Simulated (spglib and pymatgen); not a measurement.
```cif
data_Cu3In3Tb3
_chemical_formula_sum 'Tb3 In3 Cu3'
_space_group_name_H-M_alt 'P-62m'
_space_group_IT_number 189
_space_group_name_Hall 'P -6 -2'
_cell_length_a 7.43484
_cell_length_b 7.43484
_cell_length_c 3.94235
_cell_angle_alpha 90.000
_cell_angle_beta 90.000
_cell_angle_gamma 120.000
loop_
_atom_site_label
_atom_site_type_symbol
_atom_site_symmetry_multiplicity
_atom_site_Wyckoff_symbol
_atom_site_fract_x
_atom_site_fract_y
_atom_site_fract_z
_atom_site_occupancy
Tb1 Tb 3 g 0.41082 0.41082 0.50000 1
In1 In 3 f 0.00000 0.25278 0.00000 1
Cu1 Cu 2 c 0.33333 0.66667 0.00000 1
Cu2 Cu 1 b 0.00000 0.00000 0.50000 1
```

### Question
Do the factor-group analysis of the Γ-point phonons.

### Answer
Point group -6m2, 9 atoms in the primitive cell, 27 modes. Γ = 2A1' + 2A2' + 7E' + A1'' + 4A2'' + 2E''. Acoustic: E' + A2''. IR active: 6E' + 3A2''. Raman active: 2A1' + 6E' + 2E''. Silent: 2A2' + A1''. (Labels as in phonopy's character tables, standard setting.)

The structure is the DFT-relaxed one (GGA, GGA+U or r2SCAN) of Materials Project entry mp-19782. Analysis: spglib and pymatgen, 0.01 Å.
